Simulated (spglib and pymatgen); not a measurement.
Space group I4/m (No. 87); a = b = 8.460 Å, c = 23.956 Å, α = β = γ = 90.00°

```
atom  site  symmetry       x       y       z
----  ----  --------  ------  ------  ------
Tl     16i         1  0.1673  0.3660  0.0891
Tl      4e       4..  0.0000  0.0000  0.2663
Hg      2a     4/m..  0.0000  0.0000  0.0000
Hg      4d      -4..  0.0000  0.5000  0.2500
Cl      4e       4..  0.0000  0.0000  0.3991
Cl     16i         1  0.3349  0.1658  0.1849
Cl      8h       m..  0.3257  0.1485  0.0000
Cl      4e       4..  0.0000  0.0000  0.0991
```

**Question.** Can this crystal be polar, piezoelectric or chiral, and how many independent tensor components has it?

**Answer.** 
- Point group = 4/m
- Centre of inversion = yes
- Chiral (Sohncke) group = no
- Spontaneous polarisation = forbidden
- Dielectric tensor = 2 independent; non-zero ε11, ε22, ε33
- Piezoelectric tensor = all zero
- Elastic tensor = 7 independent; non-zero C11, C12, C13, C16, C22, C23, C26, C33, C44, C55, C66

(Cartesian frame: a along x, b in the xy plane; Voigt indices.)

The structure is the DFT-relaxed one (GGA, GGA+U or r2SCAN) of Materials Project entry mp-573974. Analysis: spglib and pymatgen, 0.01 Å.
